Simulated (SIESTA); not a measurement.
## A self-consistent single point of a (100) slab of AgCl (cut from a parent of space group no. 225; 4 atoms in the cell) with SIESTA

Method: GGA PBE, numerical atomic orbitals TZP, PseudoDojo PBE standard norm-conserving potentials (rewritten from UPF to PSML) run with SIESTA.

Input:

```
# files in the folder: Ag.psml Cl.psml (PseudoDojo PBE standard)
SystemName  AgCl
SystemLabel AgCl

NumberOfAtoms                4
NumberOfSpecies              2
%block ChemicalSpeciesLabel
  1 47 Ag
  2 17 Cl
%endblock ChemicalSpeciesLabel
LatticeConstant              1.0 Bohr
%block LatticeVectors
     7.379040366    0.000000000    0.000000000
    -7.379040366    7.379040366    0.000000000
     0.000000000    0.000000000   31.674073741
%endblock LatticeVectors
AtomicCoordinatesFormat      Bohr
%block AtomicCoordinatesAndAtomicSpecies
     0.000000000    0.000000000   18.445998650  1
     3.689520183    3.689520183   13.228075090  1
     0.000000000    0.000000000   13.228075090  2
     3.689520183    3.689520183   18.445998650  2
%endblock AtomicCoordinatesAndAtomicSpecies

XC.functional                GGA
XC.authors                   PBE
PAO.BasisSize                TZP
PAO.EnergyShift              0.01 Ry
MeshCutoff                   300 Ry
%block kgrid.MonkhorstPack
    4   0   0  0.0
    0   4   0  0.0
    0   0   1  0.0
%endblock kgrid.MonkhorstPack
OccupationFunction           FD
ElectronicTemperature        0.02 eV

MaxSCFIterations             150
SCF.Mixer.Method             Pulay
SCF.Mixer.Weight             0.2
SCF.Mixer.History            6
SCF.DM.Tolerance             1.0E-05
Diag.ParallelOverK           true
WriteForces                  true
```

The program printed (abridged):

```
reinit: Reading from file input.fdf

reinit: System Name: AgCl
reinit: System Label: AgCl

coor:   Atomic-coordinates input format  =     Cartesian coordinates
coor:                                            (in Bohr units)

siesta: Atomic coordinates (Bohr) and species
siesta:      0.00000   0.00000  18.44600  1        1
siesta:      3.68952   3.68952  13.22808  1        2
siesta:      0.00000   0.00000  13.22808  2        3
siesta:      3.68952   3.68952  18.44600  2        4

siesta: System type = slab

initatomlists: Number of atoms, orbitals, and projectors:      4    84    72

siesta: ******************** Simulation parameters ****************************
redata: Spin configuration                          = none
redata: Time-Reversal Symmetry                      = T
redata: Number of Atomic Species                    =        2
redata: Mesh Cutoff                                 =   300.0000 Ry
redata: Net charge of the system                    =     0.0000 |e|
redata: Min. number of SCF Iter                     =        0
redata: Max. number of SCF Iter                     =      150
redata: SCF convergence failure will abort job
redata: SCF mix quantity                            = Hamiltonian
redata: Mix DM or H after convergence               =   F
redata: Recompute H after scf cycle                 =   F
redata: Mix DM in first SCF step                    =   T
redata: No kicks to SCF
redata: DM Mixing Weight for Kicks                  =     0.5000
redata: Require Harris convergence for SCF          =   F
redata: Harris energy tolerance for SCF             =     0.000100 eV
redata: Require DM convergence for SCF              =   T
redata: DM tolerance for SCF                        =     0.000010
redata: Require EDM convergence for SCF             =   F
redata: EDM tolerance for SCF                       =     0.001000 eV
redata: Require H convergence for SCF               =   T
redata: Hamiltonian tolerance for SCF               =     0.001000 eV
redata: Require (free) Energy convergence for SCF   =   F
redata: (free) Energy tolerance for SCF             =     0.000100 eV
redata: Using DFT-D3 dispersion                     =   F
redata: Using Saved Data (generic)                  =   F
redata: Method of Calculation                       = Diagonalization
redata: Electronic Temperature                      =   232.0904 K
redata: Number of TDED substeps                     =        3
redata: Dynamics option                             = Single-point calculation
redata: Save all siesta data in one NC              =   F
redata: ***********************************************************************

%block SCF.Mixers
  Pulay
%endblock SCF.Mixers

%block SCF.Mixer.Pulay
  # Mixing method
  method pulay
  variant stable

  # Mixing options
  weight 0.2000
  weight.linear 0.2000
  history 6
%endblock SCF.Mixer.Pulay

DM_history_depth set to one: no extrapolation allowed by default for geometry relaxation
Size of DM history Fstack: 1
Total number of electrons:    52.000000
Total ionic charge:    52.000000

* ProcessorY, Blocksize:    1  64

* Orbital distribution balance (max,min):    84    84

k-point displ. along   1 input, could be:     0.00    0.50
k-point displ. along   2 input, could be:     0.00    0.50
 Kpoints in:           12 . Kpoints trimmed:           11

siesta: k-grid: Number of k-points = 11
siesta: k-points from Monkhorst-Pack grid
siesta: k-cutoff (effective) =     7.810 Ang
siesta: k-point supercell and displacements
siesta: k-grid:     4     0     0      0.000
siesta: k-grid:     0     4     0      0.000
siesta: k-grid:     0     0     1      0.000

diag: Algorithm                                     = D&C
diag: Parallel over k                               =   F
diag: Use parallel 2D distribution                  =   F
diag: Parallel block-size                           = 64
diag: Parallel distribution                         =     1 x     1
diag: Used triangular part                          = Lower
diag: Absolute tolerance                            =  0.100E-15
diag: Orthogonalization factor                      =  0.100E-05
diag: Memory factor                                 =  1.0000

superc: Internal auxiliary supercell:     7 x     5 x     1  =      35
superc: Number of atoms, orbitals, and projectors:    140   2940   2520

                        Single-point calculation

superc: Internal auxiliary supercell:     7 x     5 x     1  =      35
superc: Number of atoms, orbitals, and projectors:    140   2940   2520

outcell: Unit cell vectors (Ang):
        3.904820    0.000000    0.000000
       -3.904820    3.904820    0.000000
        0.000000    0.000000   16.761198

outcell: Cell vector modules (Ang)   :    3.904820    5.522249   16.761198
outcell: Cell angles (23,13,12) (deg):     90.0000     90.0000    135.0000
outcell: Cell volume (Ang**3)        :    255.5684
new_DM -- step:     1
Initializing Density Matrix...

Attempting to read DM from file... Failed...
DM filled with atomic data:

InitMesh: MESH = 40 x 60 x 216 = 518400
InitMesh: Mesh cutoff (required, used) =   300.000   362.518 Ry

stepf: Fermi-Dirac step function

        iscf     Eharris(eV)        E_KS(eV)     FreeEng(eV)     dDmax    Ef(eV) dHmax(eV)
   scf:    1    -9311.519342    -9319.210389    -9319.216012  0.844603 -1.742329 14.310329
   scf:    2    -9330.221648    -9325.712317    -9325.712317  0.466695 -2.992175  5.251129
   scf:    3    -9327.232201    -9326.669330    -9326.669330  0.246479 -3.447160  1.058217
   scf:    4    -9326.735513    -9326.709063    -9326.709063  0.050156 -3.427151  0.266430
   scf:    5    -9326.718587    -9326.715094    -9326.715094  0.021963 -3.512865  0.043008
   scf:    6    -9326.715382    -9326.715276    -9326.715276  0.004610 -3.532115  0.015739
   scf:    7    -9326.715224    -9326.715259    -9326.715259  0.002014 -3.537466  0.032587
   scf:    8    -9326.715258    -9326.715286    -9326.715286  0.002998 -3.524010  0.021642
   scf:    9    -9326.715306    -9326.715299    -9326.715299  0.001105 -3.530044  0.001300
   scf:   10    -9326.715299    -9326.715299    -9326.715299  0.000084 -3.530412  0.000100
   scf:   11    -9326.715299    -9326.715299    -9326.715299  0.000052 -3.530459  0.000019
   scf:   12    -9326.715299    -9326.715299    -9326.715299  0.000004 -3.530464  0.000009

SCF Convergence by DM+H criterion
max |DM_out - DM_in|         :     0.0000035742
max |H_out - H_in|      (eV) :     0.0000088496
SCF cycle converged after 12 iterations

Using DM_out to compute the final energy and forces

siesta: E_KS(eV) =            -9326.7153

siesta: E_KS - E_eggbox =     -9326.7153

siesta: Atomic forces (eV/Ang):
     1    0.000000   -0.000000   -0.433112
     2    0.000000    0.000000    0.433112
     3    0.000000    0.000000   -0.175824
     4    0.000000   -0.000000    0.175824
   Tot    0.000000   -0.000000    0.000000
   Max    0.433112
   Res    0.190832    sqrt( Sum f_i^2 / 3N )
   Max    0.433112    constrained

Stress tensor Voigt[x,y,z,yz,xz,xy] (kbar):       20.75       20.85        4.35        0.00       -0.00       -0.04
(Free)E + p*V (eV/cell)    -9329.1587
Target enthalpy (eV/cell)    -9326.7153

siesta: Program's energy decomposition (eV):
siesta: Ebs     =     -1357.799647
siesta: Eions   =     12634.905191
siesta: Ena     =      1523.254584
siesta: Ekin    =      3220.589424
siesta: Enl     =         7.065845
siesta: Eso     =         0.000000
siesta: Edftu   =         0.000000
siesta: DEna    =        63.100999
siesta: DUscf   =         1.690562
siesta: DUext   =         0.000000
siesta: Ex      =     -1420.985953
siesta: Ec      =       -86.525569
siesta: Exc     =     -1507.511523
siesta: Eharris =     -9326.715299
siesta: Etot    =     -9326.715299
siesta: FreeEng =     -9326.715299

siesta: Atomic forces (eV/Ang):
siesta:      1    0.000000   -0.000000   -0.433112
siesta:      2    0.000000    0.000000    0.433112
siesta:      3    0.000000    0.000000   -0.175824
siesta:      4    0.000000   -0.000000    0.175824
siesta: ----------------------------------------
siesta:    Tot    0.000000   -0.000000    0.000000

siesta: Stress tensor (static) (eV/Ang**3):
siesta:     0.012954   -0.000022   -0.000000
siesta:    -0.000022    0.013013   -0.000000
siesta:    -0.000000    0.000000    0.002715

siesta: Cell volume =        255.568365 Ang**3

siesta: Pressure (static):
siesta:                Solid            Molecule  Units
siesta:          -0.00010413         -0.00009404  Ry/Bohr**3
siesta:          -0.00956079         -0.00863419  eV/Ang**3
siesta:         -15.31807258        -13.83350355  kBar

siesta: Electric dipole (a.u.)  =    0.000000    0.000000    0.000000
siesta: Electric dipole (Debye) =    0.000000    0.000000    0.000000
```

The run converged in 12 iterations.

The starting cell has typed, rounded lattice constants, without a prior relaxation at this level. The slab is cut from that crystal, and its faces are unrelaxed. Its lattice was rescaled by up to half a per cent. Spin polarisation is off, though cut faces can carry moments; a gap of a slab can lie between surface states. Values carry the incompleteness of an atom-centred basis.

Cost on one core of a shared machine: roughly 30 s.
